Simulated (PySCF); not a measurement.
Gas-phase reaction: 2 MoO2Cl2 + O2 → 2 MoO3 + 2 Cl2

Computed with PySCF and rigid-rotor harmonic-oscillator thermochemistry at 1 bar. S°(298 K) at PBE0/def2-TZVP differs from the NASA 1993 table for MoO3 (+7 J/mol/K); whether the harmonic model or the table's entry is off was not settled. † marks an energy on the PBE0/def2-TZVP geometry and frequencies; other levels use their own. CCSD(T) freezes the core. Open shells (unrestricted): O2 (multiplicity 3); the rest are closed-shell singlets. B3LYP is the form with VWN-RPA correlation. Mo: scalar-relativistic def2 core potential, no spin-orbit coupling. CCSD(T) isn't extrapolated to the basis-set limit; its ΔH°(298 K) is 646.9 kJ in def2-SVP and 586.0 kJ in def2-TZVPP. The harmonic model lacks anharmonicity and excited electronic states, which grow with temperature; levels with a mode under 35 cm⁻¹ are left out. Strong static correlation: MoO3. Soft modes under 120 cm⁻¹ make the harmonic entropy rough for MoO2Cl2. Warning, large T1 diagnostic: MoO2Cl2, MoO3 (CCSD(T)/def2-SVP†, CCSD(T)/def2-TZVPP†).

```tsv
level	ΔE electronic, kJ	ΔH°(298 K), kJ	ΔS°(298 K), J/K	ΔG°(2500 K), kJ
B3LYP/def2-TZVP†	582	576	132	285
CCSD(T)/def2-SVP†	653	647	132	355
CCSD(T)/def2-TZVPP†	592	586	132	295
M06-2X/def2-TZVP†	613	607	132	316
PBE/def2-SVP	621	616	129	329
PBE/def2-TZVP†	564	559	132	267
PBE0/def2-QZVP†	611	605	132	314
LDA/def2-TZVP†	595	589	132	298
ωB97M-V/def2-TZVP†	607	602	132	310
```
ΔH° is lowest at PBE/def2-TZVP† and highest at CCSD(T)/def2-SVP†. No reference value is set beside these.
